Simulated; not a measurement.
Output of an unnamed-code run (abridged):

```
WARN the atoms were moved onto the symmetric positions of the space group found under crystal.symmetry.tolerance 1.0e-5 (fractional …
Pseudopotentials: kind: paw
Pseudopotential: In, paw, valence charge 13
Pseudopotential: N, paw, valence charge 5
Crystal: 4 atoms, lattice volume = 60.398 Å³
Basis set: ecut = 420 eV, 1165 PW (Γ), exchange–correlation on 48×48×80 points (8 copies of the dense FFT grid, shifted against one another)
Bands: 22, of which v1, the nominal top of the filled ones, is band 18 counted from 1 (17 counted from 0)
Symmetry: 12 space group operations
Space group: P63mc (ITA 186), of the structure as read, at distance tolerance 3.9e-5 Å
k-points: 24 of 196 (time reversal used)
Initial density: superposition of atomic densities (chi_scale 0.1, normalization cell, long waves kept (reshape's long-wave potential 0.00 eV rms))
Initial wavefunctions: pseudopotential atomic-orbital guess
Eigensolver: davidson
Functional: x = pbe(κ = 0.804, μ = 0.2195149727645171), c = pbe(β = 0.06672455060314922)
SCF iter   1: F=—  HF=-11964.479155 eV  |F-HF|=—  |Δ(HF+E_count)|=         —  Δρ=7.75e-2  dr2=4.82e0  ethr=3.10e-3  ⟨swp⟩=5.1  Hψ=2209  notcnv=0
all-band conjugate gradients solve this SCF's bands
preconditioner: auto → Resta (q_TF=auto, 2.503 Å⁻¹)
SCF iter   2: F=—  HF=-11963.414395 eV  |F-HF|=—  |Δ(HF+E_count)|=   9.63e-1  S|Δr|=   9.73e-2  Δρ=3.62e-2  dr2=1.05e0  ethr=3.10e-3  ⟨swp⟩=2.0  Hψ=929  notcnv=0
SCF iter   3: F=—  HF=-11963.270244 eV  |F-HF|=—  |Δ(HF+E_count)|=   2.50e-1  S|Δr|=   1.02e-1  Δρ=7.23e-3  dr2=2.92e-2  ethr=2.91e-3  ⟨swp⟩=2.0  Hψ=738  notcnv=0
SCF iter   4: F=—  HF=-11963.273249 eV  |F-HF|=—  |Δ(HF+E_count)|=   3.00e-3  S|Δr|=    0.00e0  Δρ=1.33e-3  dr2=1.39e-3  ethr=8.10e-5  ⟨swp⟩=2.3  Hψ=964  notcnv=0
SCF iter   5: F=—  HF=-11963.274453 eV  |F-HF|=—  |Δ(HF+E_count)|=   1.20e-3  S|Δr|=    0.00e0  Δρ=3.51e-4  dr2=9.40e-5  ethr=3.85e-6  ⟨swp⟩=2.1  Hψ=800  notcnv=0
SCF iter   6: F=—  HF=-11963.274515 eV  |F-HF|=—  |Δ(HF+E_count)|=   6.22e-5  S|Δr|=    0.00e0  Δρ=1.11e-4  dr2=6.65e-6  ethr=2.61e-7  ⟨swp⟩=2.0  Hψ=909  notcnv=0
SCF iter   7: F=—  HF=-11963.274521 eV  |F-HF|=—  |Δ(HF+E_count)|=   5.68e-6  S|Δr|=    0.00e0  Δρ=2.76e-5  dr2=5.41e-7  ethr=1.85e-8  ⟨swp⟩=2.0  Hψ=931  notcnv=0
SCF iter   8: F=-11963.274521 eV  HF=-11963.274521 eV  |F-HF|=1.63e-8  |Δ(HF+E_count)|=   3.74e-7  S|Δr|=    0.00e0  Δρ=5.85e-6  dr2=2.13e-8  ethr=2.78e-10  ⟨swp⟩=5.9  Hψ=2494  notcnv=0
SCF 1 converged in 8 iterations: F = -11963.274521 eV  dr2 = 2.13e-8
SCF converged after 8 iterations
Stability not checked (fill_not_monotonic)
Free energy (F): -11963.274521 eV
Harris-Foulkes:  -11963.274521 eV  (|F-HF|=1.63e-8)
Internal energy: -11963.280950 eV  (E = F + TS)
E sigma→0 (E₀):  -11963.276664 eV
Entropy (-TS):   0.006429 eV (1.607 meV/atom)
Fermi energy:    9.988687 eV
Step filling:    the computed levels leave a gap of 0.0000 eV = 0.0 smearing widths
--- Per-component energies (eV) ---
  E_band       = 11.181047
  E_kinetic    = 696.613339
  E_local      = -2343.256206  (includes V_loc(G=0)·N_el)
  E_nonlocal   = 727.604661
  E_hartree    = 929.948953
  E_xc         = -403.008556
  E_vxc        = -327.614948  (∫ρ·V_xc dr)
  E_paw        = -8679.890567  (= ΣΔE_a)
  E_vpaw       = -602.065131  (= ΣTr[D̂ρ^β])
  E_aug_tail   = 0.001982  (compensation charges beyond the density's cutoff)
  E_ewald      = -2891.294557
  E_smearing   = 0.006429  (= −TS)
  E_closure    = 0.000000  (closes the sum)
  Σ components = -11963.274521   (vs F -11963.274521, Δ=0.00e0)
--- Forces (eV/Å), atoms counted from 1 ---
  atom   1  In     0.00000000     0.00000000    -0.00038808
  atom   2  In     0.00000000     0.00000000    -0.00038808
  atom   3  N     -0.00000000    -0.00000000     0.00038164
  atom   4  N      0.00000000     0.00000000     0.00038164
  max |Σ_I F_I| component: 1.29e-5 eV/Å
--- Stress (GPa, compression-positive) ---
        8.799456       0.000000       0.000000
        0.000000       8.799456       0.000000
        0.000000       0.000000       8.723459
  P = ⅓ Tr σ = 8.7741 GPa (87.741 kbar)
  The stress holds the Pulay correction. Without it, at fixed plane waves, as pw.x and ABINIT print it: P = 8.5902 GPa
--- Band table (eV; the first three rows and the last of 24) ---
  k-point 0: bands = ["-4.9720", "-4.8071", "-3.4278", "-3.4131", "-3.4131", "-3.3362", "-3.3362", "-3.1053", "-3.1053", "-2.9474", "-2.9474", "-1.2448", "4.0724", "9.0788", "9.0788", "9.8193", "9.9711", "9.9866", "9.9866", "12.8894", "16.9649", "19.2419"]
  k-point 1: bands = ["-4.9276", "-4.7965", "-3.4103", "-3.4103", "-3.3549", "-3.3549", "-3.2517", "-3.0740", "-3.0740", "-2.9633", "-2.9633", "-1.7681", "4.8900", "8.3125", "9.2083", "9.2083", "9.8508", "9.8508", "11.3386", "12.8477", "16.8592", "18.6122"]
  k-point 2: bands = ["-4.8372", "-4.8372", "-3.3901", "-3.3901", "-3.3901", "-3.3901", "-3.0114", "-3.0114", "-3.0114", "-3.0114", "-2.6579", "-2.6579", "6.5760", "6.5760", "9.5262", "9.5262", "9.5262", "9.5262", "12.4292", "12.4292", "17.1516", "17.1516"]
  k-point 23: bands = ["-4.9125", "-4.9125", "-3.2666", "-3.2666", "-3.2231", "-3.2231", "-3.0779", "-3.0779", "-2.9916", "-2.9916", "-0.9672", "-0.9672", "4.7738", "4.7738", "6.8047", "6.8047", "8.6554", "8.6554", "14.9901", "14.9901", "16.4774", "16.4774"]
```

The structure:

```
CELL_PARAMETERS angstrom
      3.50872     0.00000     0.00000
     -1.75436     3.03864     0.00000
      0.00000     0.00000     5.66492
ATOMIC_POSITIONS crystal
  In 0.66667 0.33333 0.50048
  In 0.33333 0.66667 0.00048
  N  0.66667 0.33333 0.87952
  N  0.33333 0.66667 0.37952
```

Question: Write an input that gives this output.

Answer: Other spellings and defaults could give the same log, and not every line can be read from it. The input that was run (DFT, PBE, plane waves, PAW files):

Input for the unnamed code:
```yaml
crystal:
  lattice:
    - [3.508723, 0.000000, 0.000000]
    - [-1.754361, 3.038643, 0.000000]
    - [0.000000, 0.000000, 5.664916]
  atoms:
    - { symbol: In, position_ang: [1.754363, 1.012880, 2.835177] }
    - { symbol: In, position_ang: [-0.000001, 2.025763, 0.002719] }
    - { symbol: N, position_ang: [1.754363, 1.012880, 4.982407] }
    - { symbol: N, position_ang: [-0.000001, 2.025763, 2.149949] }
basis:
  ecutwfc: 420.0 eV
kpoints:
  mp_grid: { grid: [7, 7, 4] }
hamiltonian:
  xc: pbe
  pseudopotentials: { paw: { folder: ./paw }, kind: paw }
scf:
  occupations: { method: cold, width: 0.2 eV }
output:
  forces: true
  eigenvalues: true
  stress: true
```

The starting cell comes from a database of computed structures (which also holds hypothetical and non-ambient phases and stackings), without a prior relaxation at this level. Its lattice was rescaled by a random factor within 2.5 % of one. With a pressure of about 9 GPa the cell is away from its equilibrium volume at this level. The unnamed code's pressure includes its estimate of the finite-basis (Pulay) stress. The run gives no clean gap (levels at the Fermi energy touch, overlap or are partly filled at this smearing), which alone does not show that the compound is a metal.

The unnamed code is a quantum-chemistry and plane-wave program.
